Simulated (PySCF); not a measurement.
Gas-phase reaction: GaNH₂ + GaH₃.NH₃ = 2 GaH + 2 NH₃

Energies from PySCF (xtb for GFN2), thermal terms from the rigid-rotor harmonic-oscillator model, ideal gas at 1 bar. † marks an energy on the PBE0/def2-TZVP geometry and frequencies; other levels use their own. CCSD(T) freezes the core. 6-31G* has spherical d functions here. All species are closed-shell singlets. B3LYP is the form with VWN-RPA correlation. Ga: all electrons, no relativistic terms. Adducts (GaH₃.NH₃) have no counterpoise correction, and HF, PBE, BLYP, B3LYP and PBE0 lack dispersion. GaNH₂, GaH₃.NH₃, GaH: computed as isolated molecules; such fragments, hydroxides, amides, oligomers or adducts are transient or little studied in the gas. CCSD(T) isn't extrapolated to the basis-set limit; its ΔH°(298 K) is 259.2 kJ in def2-SVP and 250.9 kJ in def2-TZVPP. The harmonic model lacks anharmonicity and excited electronic states, which grow with temperature; levels with a mode under 35 cm⁻¹ are left out. Soft modes under 120 cm⁻¹ make the harmonic entropy rough for GaH₃.NH₃.

ΔH° and ΔS° at 298 K: B3LYP/6-31G* 226 kJ, 248 J/K; CCSD(T)/def2-TZVPP† 251 kJ, 249 J/K; GFN2-xTB 221 kJ, 249 J/K.

**Question.** With the heat capacities included, give log10 K (1 bar) at 500, 800, 1200, 1400, 1800 K from B3LYP/6-31G*, CCSD(T)/def2-TZVPP†, GFN2-xTB.

**Answer.** 
| T (K) | B3LYP/6-31G* | CCSD(T)/def2-TZVPP† | GFN2-xTB |
|---|---|---|---|
| 500 | -10.6 | -13.2 | -10.2 |
| 800 | -2.0 | -3.6 | -1.7 |
| 1200 | 2.6 | 1.6 | 2.9 |
| 1400 | 3.9 | 3.0 | 4.1 |
| 1800 | 5.5 | 4.9 | 5.7 |
